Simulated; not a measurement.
Molecule: BeF (charge +1, singlet). 
Geometry from a B3LYP-D3(BJ)/def2-TZVP optimisation:
```xyz
2

Be     0.0000     0.0000    -0.9158
F      0.0000     0.0000     0.4070
```
Charge +1, spin multiplicity 1.

Property: vertical electron affinity (to the doublet state of charge +0; a negative value means that the extra electron is unbound and the number depends on the basis; each state is the SCF solution reached for its spin), in eV. Cores are frozen in the correlated levels unless marked. UHF or UKS for open shells. Spin-orbit coupling is left out. Non-relativistic. CBS marks a two-point X^-3 extrapolation of the correlation energy; Hartree-Fock from the larger set.

CCSD(T)/CBS(def2-TZVPPD,def2-QZVPPD) gives 8.95 eV.

### Question
Another calculation gave 9.15 eV. Which level was it?
(A) PBE0/def2-TZVPD
(B) wB97X-V/def2-TZVPD
(C) wB97M-V/def2-TZVPD

### Answer
A, PBE0/def2-TZVPD. The others give 9.01 (wB97X-V), 8.86 (wB97M-V) eV.
